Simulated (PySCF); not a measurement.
Gas-phase reaction: 2 H3SiGeH3 + 4 Si = Ge2H6 + 6 SiH

Energies from PySCF, thermal terms from the rigid-rotor harmonic-oscillator model, ideal gas at 1 bar. † marks an energy on the PBE0/def2-TZVP geometry and frequencies; other levels use their own. 6-31G* has spherical d functions here. Open shells (unrestricted): Si (multiplicity 3, electronic degeneracy 9), SiH (multiplicity 2, electronic degeneracy 4); the rest are closed-shell singlets. Spin-orbit splitting is ignored; it lowers the true energy and changes the entropy of Si, SiH. Ge: all electrons, no relativistic terms. The harmonic model lacks anharmonicity and excited electronic states, which grow with temperature; levels with a mode under 35 cm⁻¹ are left out. Internal rotation in H3SiGeH3, Ge2H6 is treated as a harmonic vibration of one conformer, which makes the entropy rough.

ΔH° and ΔS° at 298 K: HF/6-31G* 407 kJ, 233 J/K; HF/def2-TZVP† 386 kJ, 230 J/K; PBE/def2-SVP 338 kJ, 230 J/K; PBE0/def2-QZVP† 352 kJ, 230 J/K; PBE0/def2-TZVP 353 kJ, 230 J/K.

**Question.** With the heat capacities included, give log10 K (1 bar) at 500, 600, 1200, 1600, 1800 K from HF/6-31G*, HF/def2-TZVP†, PBE/def2-SVP, PBE0/def2-QZVP†, PBE0/def2-TZVP.

**Answer.** 
| T (K) | HF/6-31G* | HF/def2-TZVP† | PBE/def2-SVP | PBE0/def2-QZVP† | PBE0/def2-TZVP |
|---|---|---|---|---|---|
| 500 | -30.3 | -28.3 | -23.3 | -24.8 | -24.9 |
| 600 | -23.2 | -21.6 | -17.4 | -18.7 | -18.8 |
| 1200 | -5.8 | -5.1 | -3.1 | -3.7 | -3.7 |
| 1600 | -1.6 | -1.2 | 0.3 | -0.1 | -0.1 |
| 1800 | -0.2 | 0.1 | 1.4 | 1.1 | 1.0 |
